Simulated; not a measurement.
Output of an unnamed-code run (abridged):

```
WARN dft: RAYON_NUM_THREADS=1 ignored (pool sized by the plan → 1); use --threads N
Pseudopotentials: kind: paw
Pseudopotential: Al, paw, valence charge 3
Pseudopotential: Ni, paw, valence charge 18
Crystal: 2 atoms, lattice volume = 23.921 Å³
Basis set: ecut = 420.4159175005146 eV, 461 PW (Γ)
Bands: 15, of which v1, the nominal top of the filled ones, is band 11 counted from 1 (10 counted from 0)
Symmetry: 8 space group operations
Space group: P4mm (ITA 99), of the structure as read, at distance tolerance 2.9e-5 Å
k-points: 126 of 1331 (time reversal used)
PAW frozen core: Al, regenerated for the run's functional, and the local potential with it
PAW frozen core: Ni, regenerated for the run's functional, and the local potential with it
Initial density: superposition of atomic densities (chi_scale 0.1, normalization cell, long waves kept (reshape's long-wave potential 0.00 eV rms))
Initial wavefunctions: pseudopotential atomic-orbital guess
Eigensolver: davidson
Functional: x = slater, c = lda
SCF iter   1: F=—  HF=-6288.074066 eV  |F-HF|=—  |Δ(HF+E_count)|=         —  Δρ=8.44e-2  dr2=1.74e0  ethr=3.10e-3  ⟨swp⟩=4.1  Hψ=8417  notcnv=0
all-band conjugate gradients solve this SCF's bands
preconditioner: auto → none
SCF iter   2: F=—  HF=-6287.878140 eV  |F-HF|=—  |Δ(HF+E_count)|=   1.96e-1  Δρ=6.19e-2  dr2=1.01e0  ethr=3.10e-3  ⟨swp⟩=2.0  Hψ=3428  notcnv=0  defer=7
SCF iter   3: F=—  HF=-6287.666122 eV  |F-HF|=—  |Δ(HF+E_count)|=   2.12e-1  Δρ=2.34e-2  dr2=1.20e-1  ethr=3.10e-3  ⟨swp⟩=2.0  Hψ=2461  notcnv=0  defer=7
SCF iter   4: F=—  HF=-6287.645882 eV  |F-HF|=—  |Δ(HF+E_count)|=   2.02e-2  Δρ=5.66e-3  dr2=4.60e-3  ethr=5.71e-4  ⟨swp⟩=2.1  Hψ=3394  notcnv=0  defer=7
SCF iter   5: F=—  HF=-6287.645708 eV  |F-HF|=—  |Δ(HF+E_count)|=   1.74e-4  Δρ=1.08e-3  dr2=1.42e-4  ethr=2.19e-5  ⟨swp⟩=2.3  Hψ=2564  notcnv=0  defer=7
SCF iter   6: F=—  HF=-6287.645678 eV  |F-HF|=—  |Δ(HF+E_count)|=   2.95e-5  Δρ=2.87e-4  dr2=1.21e-5  ethr=6.78e-7  ⟨swp⟩=2.5  Hψ=3007  notcnv=0  defer=7
SCF iter   7: F=—  HF=-6287.645678 eV  |F-HF|=—  |Δ(HF+E_count)|=   5.58e-7  Δρ=6.00e-5  dr2=6.70e-7  ethr=5.76e-8  ⟨swp⟩=2.3  Hψ=2605  notcnv=0  defer=7
SCF iter   8: F=-6287.645678 eV  HF=-6287.645678 eV  |F-HF|=2.37e-9  |Δ(HF+E_count)|=   8.55e-8  Δρ=3.44e-6  dr2=1.67e-9  ethr=4.76e-10  ⟨swp⟩=5.2  Hψ=8504  notcnv=0
SCF 1 converged in 8 iterations: F = -6287.645678 eV  dr2 = 1.67e-9
SCF converged after 8 iterations
Free energy (F): -6287.645678 eV
Harris-Foulkes:  -6287.645678 eV  (|F-HF|=2.37e-9)
Internal energy: -6287.615579 eV  (E = F + TS)
E sigma→0 (E₀):  -6287.630628 eV
Entropy (-TS):   -0.030098 eV (-15.049 meV/atom)
Fermi energy:    13.532697 eV
--- Per-component energies (eV) ---
  E_band       = -341.834539
  E_kinetic    = 368.829737
  E_local      = -3752.993079  (includes V_loc(G=0)·N_el)
  E_nonlocal   = -101.952349
  E_hartree    = 1964.077999
  E_xc         = -151.472958
  E_vxc        = -177.470569  (∫ρ·V_xc dr)
  E_paw        = -2037.446489  (= ΣΔE_a)
  E_vpaw       = -606.402303  (= ΣTr[D̂ρ^β])
  E_aug_tail   = 0.000833  (compensation charges beyond the density's cutoff)
  E_ewald      = -2577.149112
  E_core_change = 0.489838  (= ΣΔE_core)
  E_smearing   = -0.030098  (= −TS)
  E_closure    = 0.000000  (closes the sum)
  Σ components = -6287.645678   (vs F -6287.645678, Δ=0.00e0)
--- Forces (eV/Å), atoms counted from 1 ---
  atom   1  Al     0.00000000     0.00000000    -0.25907318
  atom   2  Ni    -0.00000000     0.00000000     0.25906807
  max |Σ_I F_I| component: 5.11e-6 eV/Å
--- Stress (GPa, compression-positive) ---
       -8.209477       0.000000       0.000000
        0.000000      -8.209477       0.000000
        0.000000       0.000000      -8.311807
  P = ⅓ Tr σ = -8.2436 GPa (-82.436 kbar)
  The stress holds the Pulay correction. Without it, at fixed plane waves, as pw.x and ABINIT print it: P = -8.2908 GPa
--- Band table (eV; the first three rows and the last of 126) ---
  k-point 0: bands = ["-88.9607", "-49.7927", "-49.7927", "-49.7915", "2.4224", "10.2782", "10.2805", "11.9721", "11.9745", "11.9745", "18.9773", "18.9773", "18.9794", "21.7155", "21.7161"]
  k-point 1: bands = ["-88.9605", "-49.7934", "-49.7925", "-49.7925", "2.5744", "10.2688", "10.3134", "11.9089", "11.9089", "11.9792", "17.6066", "19.1765", "19.1765", "21.7237", "22.9146"]
  k-point 2: bands = ["-88.9602", "-49.7984", "-49.7921", "-49.7921", "3.0267", "10.1674", "10.4094", "11.7425", "11.7425", "11.9984", "15.6060", "19.7453", "19.7453", "21.7475", "24.3270"]
  k-point 125: bands = ["-88.9562", "-49.8116", "-49.8116", "-49.8104", "9.3179", "9.4731", "9.4750", "12.4400", "12.4413", "14.5912", "15.4921", "15.4998", "17.0228", "18.3044", "18.3126"]
```

The structure:

```xyz
2
Lattice="2.8813 0.0000 0.0000 0.0000 2.8813 0.0000 0.0000 0.0000 2.8813" Properties=species:S:1:pos:R:3 pbc="T T T"
Al     1.4407     1.4407     1.4907
Ni     0.0000     0.0000     0.0000
```

Question: What input produced this log?

Answer: Other spellings and defaults could give the same log, and not every line can be read from it. The input that was run (DFT, LDA (PW92), plane waves, PAW files made with PBE):

Input for the unnamed code:
```yaml
crystal:
  lattice:
    - [2.88133000, 0.00000000, 0.00000000]
    - [0.00000000, 2.88133000, 0.00000000]
    - [0.00000000, 0.00000000, 2.88133000]
  atoms:
    - { symbol: Al, position: [0.50000000, 0.50000000, 0.51735300] }
    - { symbol: Ni, position: [0.00000000, 0.00000000, 0.00000000] }
basis:
  ecutwfc: 30.9 Ry
kpoints:
  mp_grid: { grid: [11, 11, 11] }
hamiltonian:
  xc: lda
  pseudopotentials: { paw: { folder: ./paw }, kind: paw }
scf:
  occupations: { method: fermi_dirac, width: 0.0073 Ry }
output:
  forces: true
  eigenvalues: true
  stress: true
```

The starting cell has typed, rounded lattice constants, without a prior relaxation at this level. Its lattice was rescaled by up to half a per cent. One atom was moved a little off its site on purpose. Spin polarisation is off. With a pressure of about -8 GPa the cell is away from its equilibrium volume at this level. The unnamed code's pressure includes its estimate of the finite-basis (Pulay) stress.

The unnamed code is a first-principles code.
